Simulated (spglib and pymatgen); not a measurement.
Total pair distribution g(r) of the ideal crystal, all pairs weighted alike, broadened by a Gaussian of σ = 0.08 Å:

(r (Å), g(r)): (2.6, 0.00); (2.7, 0.05); (2.8, 0.72); (2.9, 2.41); (3.0, 2.76); (3.1, 3.38); (3.2, 2.59); (3.3, 1.51); (3.4, 2.72); (3.5, 3.23); (3.6, 1.92); (3.7, 0.85); (3.8, 0.12); (3.9, 0.01); (4.0, 0.09); (4.1, 0.62); (4.2, 0.90); (4.3, 0.29); (4.4, 0.02); (4.5, 0.00); (4.6, 0.01); (4.7, 0.14); (4.8, 0.44); (4.9, 0.82); (5.0, 1.89); (5.1, 2.57); (5.2, 1.85); (5.3, 0.51); (5.4, 0.06); (5.5, 0.32); (5.6, 0.99); (5.7, 1.20); (5.8, 2.58); (5.9, 3.12); (6.0, 1.64)

**Question.** Which structure gives this pair distribution?
A) Nd4Mg7Ge6, C2/m (No. 12), a = 16.6731 Å, b = 4.4107 Å, c = 12.5170 Å, α = γ = 90.00°, β = 122.39°
B) Ce6Mg23Ge, Fm-3m (No. 225), a = b = c = 14.3139 Å, α = β = γ = 90.00°
C) Ce6Mg23Si, Fm-3m (No. 225), a = b = c = 14.4703 Å, α = β = γ = 90.00°
D) Mg2GeSe4, Pnma (No. 62), a = 13.4995 Å, b = 7.8545 Å, c = 6.3380 Å, α = β = γ = 90.00°

**Answer.** B, Ce6Mg23Ge, Fm-3m (No. 225), a = b = c = 14.3139 Å, α = β = γ = 90.00°

Other candidates: Ce6Mg23Si, DFT-relaxed, Materials Project mp-1192551; Nd4Mg7Ge6, DFT-relaxed, Materials Project mp-1188412; Mg2GeSe4, DFT-relaxed, Materials Project mp-1192564.

The structure is the DFT-relaxed one (GGA, GGA+U or r2SCAN) of Materials Project entry mp-1192839. Worked out with spglib and pymatgen to 0.01 Å.
